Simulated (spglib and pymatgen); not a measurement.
This cell was written in a non-standard basis with a shifted origin.

```cif
data_La2P6Zn6
_chemical_formula_sum 'La2 P6 Zn6'
_space_group_name_H-M_alt 'P 1'
_space_group_IT_number 1
_cell_length_a 4.04902
_cell_length_b 4.04901
_cell_length_c 21.36749
_cell_angle_alpha 106.513
_cell_angle_beta 106.514
_cell_angle_gamma 60.000
loop_
_space_group_symop_operation_xyz
  'x, y, z'
loop_
_atom_site_label
_atom_site_type_symbol
_atom_site_fract_x
_atom_site_fract_y
_atom_site_fract_z
_atom_site_occupancy
La1 La 0.56678 0.95448 0.38904 1
La2 La 0.06678 0.45448 0.88904 1
P1 P 0.64381 0.03151 0.79940 1
P2 P 0.15011 0.53781 0.63904 1
P3 P 0.48975 0.87745 0.97868 1
P4 P 0.81047 0.19817 0.29940 1
P5 P 0.32309 0.71079 0.47868 1
P6 P 0.98345 0.37115 0.13904 1
Zn1 Zn 0.65011 0.03781 0.13904 1
Zn2 Zn 0.86461 0.25231 0.02020 1
Zn3 Zn 0.48345 0.87115 0.63904 1
Zn4 Zn 0.26895 0.65665 0.75788 1
Zn5 Zn 0.10229 0.48999 0.25788 1
Zn6 Zn 0.03127 0.41897 0.52020 1
```

What is the symmetry of this crystal? Give space group, standard cell and sites.

Hexagonal, point group 6/mmm, Pearson symbol hP14; the primitive cell holds 14 atoms. Sites, in one of the equivalent choices of origin:

Space group P6₃/mmc (No. 194); a = b = 4.0490 Å, c = 20.1838 Å, α = β = 90.00°, γ = 120.00°

| atom | site | symmetry | x | y | z |
|---|---|---|---|---|---|
| La | 2a | -3m. | 0.0000 | 0.0000 | 0.0000 |
| Zn | 2d | -6m2 | 0.6667 | 0.3333 | 0.2500 |
| Zn | 4f | 3m. | 0.3333 | 0.6667 | 0.1312 |
| P | 4f | 3m. | 0.6667 | 0.3333 | 0.0896 |
| P | 2c | -6m2 | 0.3333 | 0.6667 | 0.2500 |

Structure: Materials Project mp-1211229, relaxed with DFT. Analysis: spglib and pymatgen, 0.01 Å.
